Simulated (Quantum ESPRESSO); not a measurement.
CsCaIBr2, space group P4/mmm (No. 123):

```yaml
crystal:
  lattice:
    - [5.74350, 0.00000, 0.00000]
    - [0.00000, 6.33848, 0.00000]
    - [0.00000, 0.00000, 5.74350]
  atoms:
    - { symbol: Cs, position: [0.00000, 0.00000, 0.00000] }
    - { symbol: Ca, position: [0.50000, 0.50000, 0.50000] }
    - { symbol: I, position: [0.50000, 0.00000, 0.50000] }
    - { symbol: Br, position: [0.00000, 0.50000, 0.50000] }
    - { symbol: Br, position: [0.50000, 0.50000, 0.00000] }
```
The cell was made here from a computed Materials Project entry: one of 3 Br replaced by I, cell and atoms relaxed (PBE without dispersion, pw.x of a modified build of Quantum ESPRESSO, symmetry kept). The parent is CsCaBr3 in Pm-3m; whether this form has been observed was not checked. The swapped cell is a model, not a known phase. Stability against distortions was not tested.

| site | Wyckoff letter | site symmetry |
|---|---|---|
| Cs | a | 4/mmm |
| Ca | d | 4/mmm |
| I | c | 4/mmm |
| Br | e | mmm |

Cores are frozen. Against all-electron runs on small test molecules, this scheme's |Vzz| missed by −5 % on Br. Cs, Ca, I had no test against all-electron runs. Spin–orbit coupling is left out, a limit on Cs, I.

Where does symmetry force the field gradient to vanish or to be axial, and what does a PBE PAW density (pw.x of Quantum ESPRESSO, JTH datasets) with the all-electron reconstruction of Petrilli and co-workers give?


| site | by symmetry | Vzz (a.u.) | η_Q |
|---|---|---|---|
| Cs | axial, η = 0 (an axis of order 3 or more) | 0.116 | 0.00 |
| Ca | axial, η = 0 (an axis of order 3 or more) | 0.168 | 0.00 |
| I | axial, η = 0 (an axis of order 3 or more) | 1.571 | 0.00 |
| Br | η is free | 1.108 | 0.28 |
